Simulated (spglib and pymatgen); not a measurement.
**CsGaCuF6: one structure**

```cif
data_Cs4Cu4F24Ga4
_chemical_formula_sum 'Cs4 Ga4 Cu4 F24'
_space_group_name_H-M_alt 'Imma'
_space_group_IT_number 74
_space_group_name_Hall '-I 2b 2'
_cell_length_a 7.28472
_cell_length_b 7.42479
_cell_length_c 10.55582
_cell_angle_alpha 90.000
_cell_angle_beta 90.000
_cell_angle_gamma 90.000
loop_
_space_group_symop_operation_xyz
  'x, y, z'
  '-x, -y, -z'
  '-x, -y+1/2, z'
  'x, y+1/2, -z'
  'x, -y, -z'
  '-x, y, z'
  '-x, y+1/2, -z'
  'x, -y+1/2, z'
  'x+1/2, y+1/2, z+1/2'
  '-x+1/2, -y+1/2, -z+1/2'
  '-x+1/2, -y, z+1/2'
  'x+1/2, y, -z+1/2'
  'x+1/2, -y+1/2, -z+1/2'
  '-x+1/2, y+1/2, z+1/2'
  '-x+1/2, y, -z+1/2'
  'x+1/2, -y, z+1/2'
loop_
_atom_site_label
_atom_site_type_symbol
_atom_site_symmetry_multiplicity
_atom_site_Wyckoff_symbol
_atom_site_fract_x
_atom_site_fract_y
_atom_site_fract_z
_atom_site_occupancy
Cs1 Cs 4 e 0.00000 0.25000 0.62248 1
Ga1 Ga 4 a 0.00000 0.00000 0.00000 1
Cu1 Cu 4 c 0.25000 0.25000 0.25000 1
F1 F 4 e 0.00000 0.75000 0.06296 1
F2 F 4 e 0.00000 0.25000 0.31867 1
F3 F 16 j 0.18775 0.04897 0.11973 1
```

Problem. Treat the ions as point charges Cs +1, Ga +3, Cu +2, F -1: what are the Madelung potentials and the lattice sum per formula unit?

Solution. Ewald energy -109.48 eV per CsGaCuF6 (-10563 kJ/mol). Potentials: Cs (4e) -8.73 V, Ga (4a) -30.06 V, Cu (4c) -22.29 V, F (4e at 0.000, 0.750, 0.063) 14.29 V, F (4e at 0.000, 0.250, 0.319) 10.72 V, F (16j) 12.62 V (zero of potential: the cell average). This is the point-charge term alone, without repulsion, polarisation or covalency.

Coordinates from mp-1225926 of the Materials Project (computed, not measured). By spglib and pymatgen, symprec 0.01 Å.
